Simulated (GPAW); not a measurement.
# Work function of O/Al(100) at several levels, part 2 of 2

Wanted: work functions and dipole of O/Al(100), with the cost of each level.

GPAW 26.7.0; GPAW, PAW setups; slab in vacuum, relaxation (the session's first sound run).

So far, upper work function (eV): step 2 (relaxation, PBE, GPAW) 3.92; step 3 (the slab's potential, PBE, GPAW) 3.92; step 4 (self-consistent run: xc = "revPBE") 3.73; step 5 (self-consistent run: xc = "RPBE") 3.72; step 6 (self-consistent run: xc = "vdW-DF2", GPAW, PAW setups, GPAW) 4.46.

## Step 7: OptPBE vdW: xc = "optPBE-vdW"

The same geometry under optPBE-vdW, to see how far the functional moves the levels against the vacuum (the van der Waals functionals take revPBE setups).

run.py reads:

```python
import json
import numpy as np
from ase import Atoms
from gpaw import GPAW, PW

slab = Atoms(
    ['Al', 'Al', 'Al', 'Al', 'O'],
    positions=[
        [1.43189, 1.43189, 8.00000],
        [0.00000, 0.00000, 10.02500],
        [1.43189, 1.43189, 12.06437],
        [-0.00000, 0.00000, 14.31180],
        [1.43189, 1.43189, 14.89568]],
    cell=[[2.86378, 0.0, 0.0], [0.0, 2.86378, 0.0], [0.0, 0.0, 22.575]],
    pbc=[True, True, False])

slab.calc = GPAW(mode=PW(500), xc='optPBE-vdW', kpts={'size': (11, 11, 1), 'gamma': True},
                 occupations={'name': 'fermi-dirac', 'width': 0.1}, nbands='200%',
                 convergence={'density': 1e-05}, maxiter=200,
                 poissonsolver={'dipolelayer': 'xy'},
                 symmetry={'tolerance': 1e-3}, txt='slab.txt')
result = {}
energy = slab.get_potential_energy()
fermi = slab.calc.get_fermi_level()
v = slab.calc.get_electrostatic_potential().mean((0, 1)) - fermi
n = slab.calc.get_pseudo_density().mean((0, 1))
L = slab.cell[2, 2]
z = np.arange(len(v)) * L / len(v)
low, high = slab.positions[:, 2].min(), slab.positions[:, 2].max()
below, above = np.interp([low - 5.8, high + 5.8], z, v)
slopes = [np.interp(x, z, np.gradient(v, z)) for x in (low - 5.8, high + 5.8)]
eps = np.array([[slab.calc.get_eigenvalues(k, s) for k in range(len(slab.calc.get_ibz_k_points()))]
                for s in range(slab.calc.get_number_of_spins())]) - fermi
top, bottom = eps[eps < 0].max(), eps[eps > 0].min()
dipole = slab.get_dipole_moment()[2]
print(f'energy {energy:.4f} eV, Fermi level {fermi:.4f} eV, dipole {dipole:.5f} e A')
print(f'potential 5.8 A off the faces, from the Fermi level: lower {below:.4f} eV, upper {above:.4f} eV')
print(f'slope of the potential there: lower {slopes[0]:.5f}, upper {slopes[1]:.5f} eV/A')
print(f'nearest levels on the mesh: {top:.4f} and {bottom:.4f} eV')
print('magnetic moment', round(slab.get_magnetic_moment(), 3))
result.update(energy=energy, fermi=fermi, dipole=dipole, below=below, above=above, slopes=slopes, edges=[top, bottom],
              z=z.tolist(), v=v.tolist(), n=n.tolist(), positions=slab.positions.tolist(),
              forces=slab.get_forces(apply_constraint=False).tolist(), moments=slab.get_magnetic_moments().tolist())
json.dump(result, open('result.json', 'w'))
```

Launch:

```sh
$ OMP_NUM_THREADS=1 OPENBLAS_NUM_THREADS=1 python run.py
```

The log of the run:

```text
energy -44.8718 eV, Fermi level 0.2785 eV, dipole 0.01851 e A
potential 5.8 A off the faces, from the Fermi level: lower 4.5269 eV, upper 4.1279 eV
slope of the potential there: lower 0.00060, upper 0.00047 eV/A
nearest levels on the mesh: -0.0271 and 0.0034 eV
magnetic moment 0.0
```

Wall time 40 s (1 thread of Arm Neoverse V1, shared host); peak memory 0.35 GiB.

This step gave:

```yaml
dipole_along_the_normal: 0.01851 e·Å
levels_nearest_the_fermi_level_on_the_mesh: -0.02708, 0.003415 eV from the Fermi level
upper_work_function: 4.128 eV
lower_work_function: 4.527 eV
```

The upper face's work function is 4.128 eV, against 3.920 eV in the first plane-wave PBE run at this geometry.

## Step 8: Self-consistent run: xc = "LDA"

The same geometry under LDA, to see how far the functional moves the levels against the vacuum.

run.py, as its differences from that of step 7:

```diff
@@ -16,3 +16,3 @@
 
-slab.calc = GPAW(mode=PW(500), xc='optPBE-vdW', kpts={'size': (11, 11, 1), 'gamma': True},
+slab.calc = GPAW(mode=PW(500), xc='LDA', kpts={'size': (11, 11, 1), 'gamma': True},
                  occupations={'name': 'fermi-dirac', 'width': 0.1}, nbands='200%',
```

The log of the run:

```text
energy -24.7010 eV, Fermi level 0.1171 eV, dipole 0.01157 e A
potential 5.8 A off the faces, from the Fermi level: lower 4.5475 eV, upper 4.3012 eV
slope of the potential there: lower 0.00061, upper 0.00046 eV/A
nearest levels on the mesh: -0.0535 and 0.0262 eV
magnetic moment 0.0
```

The job ended after 30 s (1 thread; peak memory 0.21 GiB).

This step gave:

```yaml
dipole_along_the_normal: 0.01157 e·Å
levels_nearest_the_fermi_level_on_the_mesh: -0.05346, 0.02620 eV from the Fermi level
upper_work_function: 4.301 eV
lower_work_function: 4.547 eV
```

The electrostatic potential energy of an electron (without an applied field's), less the Fermi level, planar mean oscillates, so the rows of the table below give means over windows of 1 Å about each position, cut where the curve ends. Its maxima inside the range that stand out by 2 % of the span (Å: eV): 9.0: -1.70, 11.0: -1.58, 13.2: -0.485. Its minima: 8.0: -13.0, 10.1: -13.1, 12.0: -13.0, 14.8: -18.1.

The electrostatic potential energy of an electron (without an applied field's), less the Fermi level, planar mean by z; means over each step:

| z (Å) | electrostatic potential energy of an electron (without an applied field's), less the Fermi level, planar mean (eV) |
| --- | --- |
| 0 | 4.50 |
| 1 | 4.55 |
| 2 | 4.55 |
| 3 | 4.55 |
| 4 | 4.55 |
| 5 | 4.52 |
| 6 | 4.12 |
| 7 | 0.130 |
| 8 | -10.2 |
| 9 | -3.19 |
| 10 | -10.3 |
| 11 | -3.10 |
| 12 | -10.2 |
| 13 | -2.19 |
| 14 | -10.2 |
| 15 | -11.6 |
| 16 | 3.06 |
| 17 | 4.24 |
| 18 | 4.30 |
| 19 | 4.30 |
| 20 | 4.30 |
| 21 | 4.30 |
| 22 | 4.32 |

The upper face's work function is 4.301 eV, against 3.920 eV in the first plane-wave PBE run at this geometry.

## Step 9: Real-space grid: mode = "fd"

A real-space grid is a second complete basis, so it checks the plane-wave result.

run.py, as its differences from that of step 8:

```diff
@@ -3,3 +3,3 @@
 from ase import Atoms
-from gpaw import GPAW, PW
+from gpaw import GPAW
 
@@ -16,3 +16,3 @@
 
-slab.calc = GPAW(mode=PW(500), xc='LDA', kpts={'size': (11, 11, 1), 'gamma': True},
+slab.calc = GPAW(mode='fd', h=0.18, xc='PBE', kpts={'size': (11, 11, 1), 'gamma': True},
                  occupations={'name': 'fermi-dirac', 'width': 0.1}, nbands='200%',
```

The log of the run:

```text
energy -22.8246 eV, Fermi level -4.1535 eV, dipole 0.02246 e A
potential 5.8 A off the faces, from the Fermi level: lower 4.4013 eV, upper 3.9056 eV
slope of the potential there: lower -0.00004, upper 0.00001 eV/A
nearest levels on the mesh: -0.0242 and 0.0134 eV
magnetic moment 0.0
```

Wall time 98 s (1 thread); peak memory 0.47 GiB.

This step gave:

* dipole along the normal: 0.02246 e·Å
* levels nearest the Fermi level on the mesh: -0.02422, 0.01342 eV from the Fermi level
* upper work function: 3.906 eV
* lower work function: 4.401 eV

The electrostatic potential energy of an electron (without an applied field's), less the Fermi level, planar mean oscillates, so the rows of the table below give means over windows of 1 Å about each position, cut where the curve ends. Its maxima inside the range that stand out by 2 % of the span (Å: eV): 9.0: -1.88, 11.0: -1.76, 13.2: -0.708. Its minima: 8.0: -13.2, 10.0: -13.3, 12.1: -13.2, 14.7: -18.4.

Electrostatic potential energy of an electron (without an applied field's), less the Fermi level, planar mean against z; means over each step:

z (Å), electrostatic potential energy of an electron (without an applied field's), less the Fermi level, planar mean (eV) and a bar from the least value:
```
        0        4.4 ##############################
        1        4.4 ##############################
        2        4.4 ##############################
        3        4.4 ##############################
        4        4.4 ##############################
        5        4.4 ##############################
        6        4.0 #############################
        7        0.0 ######################
        8      -10.4 ###
        9       -3.4 ################
       10      -10.5 ###
       11       -3.3 ################
       12      -10.4 ###
       13       -2.4 #################
       14      -10.5 ###
       15      -11.9 
       16        2.7 ###########################
       17        3.8 #############################
       18        3.9 #############################
       19        3.9 #############################
       20        3.9 #############################
       21        3.9 #############################
       22        3.9 #############################
```

The upper face's work function is 3.906 eV, against 3.920 eV in the first plane-wave PBE run at this geometry.

## Step 10: Atomic orbitals: mode = "lcao"

Atom-centred orbitals end a few angstrom from the surface, which tests how much the density's tail matters.

run.py, as its differences from that of step 9:

```diff
@@ -16,4 +16,4 @@
 
-slab.calc = GPAW(mode='fd', h=0.18, xc='PBE', kpts={'size': (11, 11, 1), 'gamma': True},
-                 occupations={'name': 'fermi-dirac', 'width': 0.1}, nbands='200%',
+slab.calc = GPAW(mode='lcao', basis='dzp', h=0.18, xc='PBE', kpts={'size': (11, 11, 1), 'gamma': True},
+                 occupations={'name': 'fermi-dirac', 'width': 0.1}, nbands='120%',
                  convergence={'density': 1e-05}, maxiter=200,
```

The log of the run:

```text
energy -21.8428 eV, Fermi level -4.2239 eV, dipole 0.01371 e A
potential 5.8 A off the faces, from the Fermi level: lower 4.3751 eV, upper 4.0727 eV
slope of the potential there: lower -0.00000, upper -0.00000 eV/A
nearest levels on the mesh: -0.0184 and 0.0222 eV
magnetic moment 0.0
```

Wall time 6.1 min (1 thread); peak memory 0.3 GiB.

Numbers from this step:

| Quantity | Value |
| --- | --- |
| dipole along the normal | 0.01371 e·Å |
| levels nearest the Fermi level on the mesh | -0.01841, 0.02224 eV from the Fermi level |
| upper work function | 4.073 eV |
| lower work function | 4.375 eV |

Electrostatic potential energy of an electron (without an applied field's), less the Fermi level, planar mean against z:

| z (Å) | electrostatic potential energy of an electron (without an applied field's), less the Fermi level, planar mean (eV) |
| --- | --- |
| 0.0 | 4.22 |
| 0.5 | 4.38 |
| 1.0 | 4.38 |
| 1.5 | 4.38 |
| 2.0 | 4.38 |
| 2.5 | 4.38 |
| 3.0 | 4.38 |
| 3.5 | 4.38 |
| 4.0 | 4.38 |
| 4.5 | 4.37 |
| 5.0 | 4.36 |
| 5.5 | 4.32 |
| 6.0 | 4.10 |
| 6.5 | 3.29 |
| 7.0 | 0.718 |
| 7.5 | -6.02 |
| 8.0 | -13.2 |
| 8.5 | -6.50 |
| 9.0 | -1.97 |
| 9.5 | -6.14 |
| 10.0 | -13.3 |
| 10.5 | -6.97 |
| 11.0 | -1.87 |
| 11.5 | -5.45 |
| 12.0 | -13.1 |
| 12.5 | -7.38 |
| 13.0 | -1.09 |
| 13.5 | -2.55 |
| 14.0 | -11.2 |
| 14.5 | -17.1 |
| 15.0 | -15.0 |
| 15.5 | -0.133 |
| 16.0 | 3.32 |
| 16.5 | 3.94 |
| 17.0 | 4.05 |
| 17.5 | 4.07 |
| 18.0 | 4.07 |
| 18.5 | 4.07 |
| 19.0 | 4.07 |
| 19.5 | 4.07 |
| 20.0 | 4.07 |
| 20.5 | 4.07 |
| 21.0 | 4.07 |
| 21.5 | 4.07 |
| 22.0 | 4.07 |

The upper face's work function is 4.073 eV, against 3.920 eV in the first plane-wave PBE run at this geometry.

## Step 11: The ladder

Times are for 1 thread of Arm Neoverse V1, shared host. The series side by side:

| no. | run | upper work function (eV) | lower work function (eV) | time | memory (GiB) |
| --- | --- | --- | --- | --- | --- |
| 1 | pw | 3.920 | 4.401 | 31 s | 0.21 |
| 2 | revPBE | 3.733 | 4.338 | 31 s | 0.21 |
| 3 | RPBE | 3.721 | 4.337 | 34 s | 0.21 |
| 4 | vdW DF2 | 4.455 | 4.563 | 70 s | 0.35 |
| 5 | optPBE vdW | 4.128 | 4.527 | 40 s | 0.35 |
| 6 | LDA | 4.301 | 4.547 | 30 s | 0.21 |
| 7 | fd | 3.906 | 4.401 | 98 s | 0.47 |
| 8 | lcao | 4.073 | 4.375 | 6.1 min | 0.3 |

## Step 12: Side by side

Results and costs are gathered.

This step: comparison of work functions, dipole and cost (GPAW 26.7.0).

Ladder, by row:

| step | code | work function, upper (eV) | work function, lower (eV) | dipole (e Å) | wall time (s) | peak memory (GiB) | threads |
| --- | --- | --- | --- | --- | --- | --- | --- |
| pw | GPAW | 3.92 | 4.401 | 0.02218 | 31.11 | 0.21 | 1 |
| revPBE | GPAW | 3.733 | 4.338 | 0.02782 | 31.05 | 0.21 | 1 |
| RPBE | GPAW | 3.721 | 4.337 | 0.02831 | 33.62 | 0.21 | 1 |
| vdW-DF2 | GPAW | 4.455 | 4.563 | 0.005295 | 69.78 | 0.35 | 1 |
| optPBE-vdW | GPAW | 4.128 | 4.527 | 0.01851 | 39.87 | 0.35 | 1 |
| LDA | GPAW | 4.301 | 4.547 | 0.01157 | 29.78 | 0.21 | 1 |
| fd | GPAW | 3.906 | 4.401 | 0.02246 | 97.68 | 0.47 | 1 |
| lcao | GPAW | 4.073 | 4.375 | 0.01371 | 368.7 | 0.3 | 1 |

## Step 13: A changed run

One more run, with changed settings.

This step: GPAW, PAW setups; slab in vacuum (GPAW 26.7.0).

run.py, as its differences from that of step 10:

```diff
@@ -3,3 +3,3 @@
 from ase import Atoms
-from gpaw import GPAW
+from gpaw import GPAW, PW
 
@@ -16,5 +16,5 @@
 
-slab.calc = GPAW(mode='lcao', basis='dzp', h=0.18, xc='PBE', kpts={'size': (11, 11, 1), 'gamma': True},
-                 occupations={'name': 'fermi-dirac', 'width': 0.1}, nbands='120%',
-                 convergence={'density': 1e-05}, maxiter=200,
+slab.calc = GPAW(mode=PW(500), xc='PBE', kpts={'size': (11, 11, 1), 'gamma': True},
+                 occupations={'name': 'fermi-dirac', 'width': 0.1}, nbands='200%',
+                 convergence={'density': 1e-05}, maxiter=100,
                  poissonsolver={'dipolelayer': 'xy'},
@@ -29,4 +29,4 @@
 low, high = slab.positions[:, 2].min(), slab.positions[:, 2].max()
-below, above = np.interp([low - 5.8, high + 5.8], z, v)
-slopes = [np.interp(x, z, np.gradient(v, z)) for x in (low - 5.8, high + 5.8)]
+below, above = np.interp([low - 1.0, high + 1.0], z, v)
+slopes = [np.interp(x, z, np.gradient(v, z)) for x in (low - 1.0, high + 1.0)]
 eps = np.array([[slab.calc.get_eigenvalues(k, s) for k in range(len(slab.calc.get_ibz_k_points()))]
@@ -36,3 +36,3 @@
 print(f'energy {energy:.4f} eV, Fermi level {fermi:.4f} eV, dipole {dipole:.5f} e A')
-print(f'potential 5.8 A off the faces, from the Fermi level: lower {below:.4f} eV, upper {above:.4f} eV')
+print(f'potential 1.0 A off the faces, from the Fermi level: lower {below:.4f} eV, upper {above:.4f} eV')
 print(f'slope of the potential there: lower {slopes[0]:.5f}, upper {slopes[1]:.5f} eV/A')
```

The log of the run:

```text
energy -22.3048 eV, Fermi level 0.3667 eV, dipole 0.02218 e A
potential 1.0 A off the faces, from the Fermi level: lower 0.6937 eV, upper 2.7935 eV
slope of the potential there: lower -8.38630, upper 3.65700 eV/A
nearest levels on the mesh: -0.0365 and 0.0148 eV
magnetic moment 0.0
```

Run time: 31 s. Hardware: 1 thread; peak memory 0.21 GiB.

The run finished. A setting was moved off its sound value on purpose, so it serves as a test and not as the result.

The fault put into the input: the potential probed 1 A off the face (probe = 1.0).

## Step 14: What came out

| Property | Result |
| --- | --- |
| work function, upper and lower face | 3.920 and 4.401 eV |
| dipole along the normal | 0.0222 e Å |

With plane waves and PBE the work function is 3.92 eV on the upper face and 4.40 eV on the lower. The two faces differ by 0.48 eV, the step that the slab's dipole makes (e p/(ε0 A) gives 0.49 eV), so the dipole layer is needed. Over the sound runs of the table the upper face's work function spans 3.721 (RPBE) to 4.455 eV (vdW-DF2). Atomic orbitals miss the plane-wave value by 0.15 eV, since they describe the tail of the density in the vacuum poorly. The cell of 8.20 Å² holds one O, started on one chosen site; other sites and coverages weren't tried. The in-plane lattice was kept as typed, which isn't the functional's own and leaves some strain; spin-orbit coupling and temperature are left out.

[Logs are printed without paths, hosts, clocks, repeated set-up lines and the standing remarks that a program may print on its own settings, such as how far it seeks lower states.]

[Hosts, paths, dates, database ids (printed as entryN), source tags and the programs' standing remarks are cut or masked in the printed files.]
